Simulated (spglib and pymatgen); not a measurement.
Space group P6₃/mmc (No. 194); a = b = 8.827 Å, c = 9.602 Å, α = β = 90.00°, γ = 120.00°

```csv
atom,site,symmetry,x,y,z
Sm,6h,mm2,0.1929,0.3858,0.2500
Al,4f,3m.,0.3333,0.6667,0.0080
Al,12k,.m.,0.3266,0.1633,0.0739
Al,6h,mm2,0.5620,0.1241,0.2500
Al,2b,-6m2,0.0000,0.0000,0.2500
Os,6g,.2/m.,0.5000,0.5000,0.5000
Os,2a,-3m.,0.0000,0.0000,0.0000
```

Primitive lattice vectors (Å):
```
 8.8272   0.0000   0.0000
-4.4136   7.6446   0.0000
 0.0000   0.0000   9.6020
```

Give the reciprocal lattice vectors (with 2π) and the volume of the Brillouin zone.

rows in 1/Å:
```
0.7118  0.4110  0.0000
0.0000  0.8219  0.0000
0.0000  0.0000  0.6544
```

Zone volume 0.3828 Å⁻³.

Reduce the Γ-centred 5×5×4 Monkhorst–Pack mesh by symmetry and time reversal: how many points are left?

15 of 100.

The structure is the DFT-relaxed one (GGA, GGA+U or r2SCAN) of Materials Project entry mp-1208935. (spglib and pymatgen; tolerance 0.01 Å.)
